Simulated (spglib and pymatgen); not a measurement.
```cif
data_As12Ti16
_chemical_formula_sum 'Ti16 As12'
_space_group_name_H-M_alt 'I-43d'
_space_group_IT_number 220
_space_group_name_Hall 'I -4bd 2c 3'
_cell_length_a 7.66890
_cell_length_b 7.66890
_cell_length_c 7.66890
_cell_angle_alpha 90.000
_cell_angle_beta 90.000
_cell_angle_gamma 90.000
loop_
_atom_site_label
_atom_site_type_symbol
_atom_site_symmetry_multiplicity
_atom_site_Wyckoff_symbol
_atom_site_fract_x
_atom_site_fract_y
_atom_site_fract_z
_atom_site_occupancy
Ti1 Ti 16 c 0.07480 0.07480 0.07480 1
As1 As 12 a 0.00000 0.25000 0.37500 1
```

Q: How many optical modes are there at Γ, of which symmetry, and which show in IR and Raman spectra?

A: Point group -43m, 14 atoms in the primitive cell, 42 modes. Γ = A1 + 2A2 + 3E + 5T1 + 6T2. Acoustic: T2. IR active: 5T2. Raman active: A1 + 3E + 5T2. Silent: 2A2 + 5T1. (Labels as in phonopy's character tables, standard setting.)

Structure: Materials Project mp-567082, relaxed with DFT. By spglib and pymatgen, symprec 0.01 Å.
